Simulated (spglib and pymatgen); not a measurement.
Space group Pnma (No. 62); a = 9.135 Å, b = 2.972 Å, c = 11.328 Å, α = β = γ = 90.00°

```
atom  site  symmetry       x       y       z
----  ----  --------  ------  ------  ------
Na      4c       .m.  0.1111  0.2500  0.6097
Ti      4c       .m.  0.2249  0.7500  0.3398
Fe      4c       .m.  0.0167  0.2500  0.1180
O       4c       .m.  0.1247  0.7500  0.1896
O       4c       .m.  0.1171  0.2500  0.4061
O       4c       .m.  0.1149  0.2500  0.9597
O       4c       .m.  0.3499  0.2500  0.2698
```

Q: Do the factor-group analysis of the Γ-point phonons.

A: Point group mmm, 28 atoms in the primitive cell, 84 modes. Γ = 14Ag + 7B1g + 14B2g + 7B3g + 7Au + 14B1u + 7B2u + 14B3u. Acoustic: B1u + B2u + B3u. IR active: 13B1u + 6B2u + 13B3u. Raman active: 14Ag + 7B1g + 14B2g + 7B3g. Silent: 7Au. (Labels as in phonopy's character tables, standard setting.)

Structure: Materials Project mp-648745, relaxed with DFT. By spglib and pymatgen, symprec 0.01 Å.
